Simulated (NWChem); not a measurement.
Species: CH6FNSi; SMILES CN[SiH2]F

```xyz
10

Si    -0.5057    -0.6630    -0.1545
F      0.7528    -1.6657     0.1217
N     -0.2861     0.9255     0.4326
C      0.5011     1.9646    -0.1905
H     -0.6524    -0.6056    -1.6333
H     -1.6685    -1.2557     0.5572
H     -0.5224     1.1099     1.4016
H     -0.0015     2.9448    -0.1313
H      1.5098     2.0758     0.2478
H      0.6360     1.7384    -1.2597
```
Atoms are numbered in this order, from 1.

Results from NWChem. Pople sets run with spherical d functions. Medium grid unless said otherwise, to which SCAN and Minnesota functionals are sensitive. Structure relaxed at the PBE0/def2-SVP level. Hybrids' shares of exact exchange are those that their runs print; pure functionals count as 0. The functionals differ in more than this share.

| row | share of exact exchange | orbital gap (eV) |
|---|---|---|
| PBE/6-31G* | 0.00 | 6.31 |
| RPBE/6-31G* | 0.00 | 6.33 |
| B3LYP/6-31G* | 0.20 | 8.13 |
| B97-2/6-31G* | 0.21 | 8.43 |
| PBE0/6-31G* | 0.25 | 8.67 |
| MPW1K/6-31G* | 0.43 | 10.41 |
| M06-2X/6-31G* | 0.54 | withheld |

Question: Fit a straight line of the last column on the one before it, predict the withheld value, and compare with the run.

Answer: 
1. Means of the 6 shown rows: x = 0.182, y = 8.047. Slope Σ(x − x̄)(y − ȳ)/Σ(x − x̄)² = 1.269/0.1335 = 9.509; intercept 6.319.
2. The shown rows scatter about the line by 0.061 (root mean square); the largest residual is +0.11, at B97-2/6-31G*.
3. At x = 0.54 (M06-2X/6-31G*; beyond the shown range) the line gives 11.45.
4. The run gives 10.81, -0.64 from the line, 10.5 times the scatter.
